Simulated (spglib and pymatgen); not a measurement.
Space group I4/mmm (No. 139); a = b = 4.3838 Å, c = 10.1866 Å, α = β = γ = 90.00°

| atom | site | symmetry | x | y | z |
|---|---|---|---|---|---|
| La | 2a | 4/mmm | 0.0000 | 0.0000 | 0.0000 |
| Si | 4e | 4mm | 0.0000 | 0.0000 | 0.3842 |
| Au | 4d | -4m2 | 0.0000 | 0.5000 | 0.2500 |

**Question.** How many optical modes are there at Γ, of which symmetry, and which show in IR and Raman spectra?

**Answer.** Point group 4/mmm, 5 atoms in the primitive cell, 15 modes. Γ = A1g + B1g + 2Eg + 3A2u + 3Eu. Acoustic: A2u + Eu. IR active: 2A2u + 2Eu. Raman active: A1g + B1g + 2Eg. Silent: none. (Labels as in phonopy's character tables, standard setting.)

Coordinates from mp-11859 of the Materials Project (computed, not measured). Analysis: spglib and pymatgen, 0.01 Å.
